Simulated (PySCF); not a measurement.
Gas-phase reaction: 2 ZrCl3OH + 2 H2O → 2 ZrCl2(OH)2 + 2 Cl + H2

Computed with PySCF and rigid-rotor harmonic-oscillator thermochemistry at 1 bar. † marks an energy on the PBE0/def2-TZVP geometry and frequencies. MP2 freezes the core. Open shells (unrestricted): Cl (multiplicity 2, electronic degeneracy 6); the rest are closed-shell singlets. Spin-orbit splitting is ignored; it lowers the true energy and changes the entropy of Cl. Zr: scalar-relativistic def2 core potential, no spin-orbit coupling. ZrCl3OH, ZrCl2(OH)2: computed as isolated molecules; such fragments, hydroxides, amides, oligomers or adducts are transient or little studied in the gas. MP2 isn't extrapolated to the basis-set limit; its ΔH°(298 K) is 408.1 kJ in def2-SVP and 481.2 kJ in def2-TZVPP. The harmonic model lacks anharmonicity and excited electronic states, which grow with temperature; levels with a mode under 35 cm⁻¹ are left out. Soft modes under 120 cm⁻¹ make the harmonic entropy rough for ZrCl3OH, ZrCl2(OH)2.

```csv
level,"ΔE electronic, kJ","ΔH°(298 K), kJ","ΔS°(298 K), J/K","ΔG°(2000 K), kJ"
BLYP/def2-TZVP†,449,426,106,157
HF/def2-TZVP†,335,311,106,43
MP2/def2-SVP†,432,408,106,139
PBE/def2-TZVP†,497,474,106,205
PBE0/def2-QZVP†,502,479,106,210
r2SCAN/def2-TZVP†,485,462,106,193
LDA/def2-TZVP†,568,545,106,276
ωB97M-V/def2-TZVP†,481,457,106,189
```
ΔH° is lowest at HF/def2-TZVP† and highest at LDA/def2-TZVP†. No reference value is set beside these.
